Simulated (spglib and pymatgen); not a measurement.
Space group P2₁/c (No. 14); a = 7.937 Å, b = 6.181 Å, c = 14.808 Å, α = 90.00°, β = 120.37°, γ = 90.00°

```tsv
atom	site	symmetry	x	y	z
Ba	4e	1	0.1376	0.7367	0.1540
Ba	4e	1	0.3891	0.2492	0.3812
Y	4e	1	0.3605	0.2506	0.1295
Fe	4e	1	0.8416	0.2353	0.0837
O	4e	1	0.6548	0.2541	0.1291
O	4e	1	0.1131	0.2757	0.1786
O	4e	1	0.5299	0.4558	0.2724
O	4e	1	0.2466	0.5508	0.0244
O	4e	1	0.2044	0.4530	0.4786
```

Question: How many optical modes are there at Γ, of which symmetry, and which show in IR and Raman spectra?

Answer: Point group 2/m, 36 atoms in the primitive cell, 108 modes. Γ = 27Ag + 27Bg + 27Au + 27Bu. Acoustic: Au + 2Bu. IR active: 26Au + 25Bu. Raman active: 27Ag + 27Bg. Silent: none. (Labels as in phonopy's character tables, standard setting.)

Structure: Materials Project mp-1204162, relaxed with DFT. Worked out with spglib and pymatgen to 0.01 Å.
